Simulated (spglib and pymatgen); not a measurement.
# CaNi2 structure problem

```yaml
crystal:
  lattice:
    - [0.00000, 3.56267, 3.56267]
    - [3.56267, 0.00000, 3.56267]
    - [3.56267, 3.56267, 0.00000]
  atoms:
    - { symbol: Ca, position: [0.50000, 0.50000, 0.50000] }
    - { symbol: Ca, position: [0.75000, 0.75000, 0.75000] }
    - { symbol: Ni, position: [0.12500, 0.12500, 0.12500] }
    - { symbol: Ni, position: [0.62500, 0.12500, 0.12500] }
    - { symbol: Ni, position: [0.12500, 0.12500, 0.62500] }
    - { symbol: Ni, position: [0.12500, 0.62500, 0.12500] }
```

Task: Compute the reciprocal basis b1, b2, b3 (a_i·b_j = 2π δ_ij).

Result: rows in 1/Å:
```
-0.8818   0.8818   0.8818
 0.8818  -0.8818   0.8818
 0.8818   0.8818  -0.8818
```

Zone volume 2.743 Å⁻³.

Task: Reduce the Γ-centred 11×11×11 Monkhorst–Pack mesh by symmetry and time reversal: how many points are left?

Result: 56 of 1331.

Structure: Materials Project mp-2295, relaxed with DFT. By spglib and pymatgen, symprec 0.01 Å.
